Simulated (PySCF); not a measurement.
Gas-phase reaction: Sn(CH3)4 + 3 SnCl4 ⇌ 4 SnHCl + C4H8 (isobutene) + 4 Cl2

Method: PySCF energies plus ideal-gas RRHO corrections (1 bar). † marks an energy on the PBE0/def2-TZVP geometry and frequencies. MP2 and CCSD(T) freeze the core. All species are closed-shell singlets. Sn: scalar-relativistic def2 core potential, no spin-orbit coupling. SnHCl: computed as isolated molecules; such fragments, hydroxides, amides, oligomers or adducts are transient or little studied in the gas. MP2 isn't extrapolated to the basis-set limit; its ΔH°(298 K) is 1744.3 kJ in def2-SVP and 1684.9 kJ in def2-TZVPP. CCSD(T) isn't extrapolated to the basis-set limit. The harmonic model lacks anharmonicity and excited electronic states, which grow with temperature; levels with a mode under 35 cm⁻¹ are left out. Internal rotation in Sn(CH3)4, C4H8 (isobutene) is treated as a harmonic vibration of one conformer, which makes the entropy rough. Soft modes under 120 cm⁻¹ make the harmonic entropy rough for SnCl4.

ΔH° and ΔS° at 298 K: CCSD(T)/def2-SVP† 1592 kJ, 761 J/K; HF/def2-TZVP† 1552 kJ, 761 J/K; M06-2X/def2-TZVP† 1642 kJ, 761 J/K; MP2/def2-SVP† 1744 kJ, 761 J/K; MP2/def2-TZVPP† 1685 kJ, 761 J/K.

With the heat capacities included, give log10 K (1 bar) at 600, 1000, 1600, 1800, 2000 K from CCSD(T)/def2-SVP†, HF/def2-TZVP†, M06-2X/def2-TZVP†, MP2/def2-SVP†, MP2/def2-TZVPP†.


```csv
T (K),CCSD(T)/def2-SVP†,HF/def2-TZVP†,M06-2X/def2-TZVP†,MP2/def2-SVP†,MP2/def2-TZVPP†
600,-99.4,-96.0,-103.8,-112.7,-107.5
1000,-44.9,-42.8,-47.5,-52.9,-49.8
1600,-14.8,-13.5,-16.4,-19.7,-17.8
1800,-9.3,-8.1,-10.7,-13.7,-12.0
2000,-4.9,-3.9,-6.2,-8.9,-7.3
```
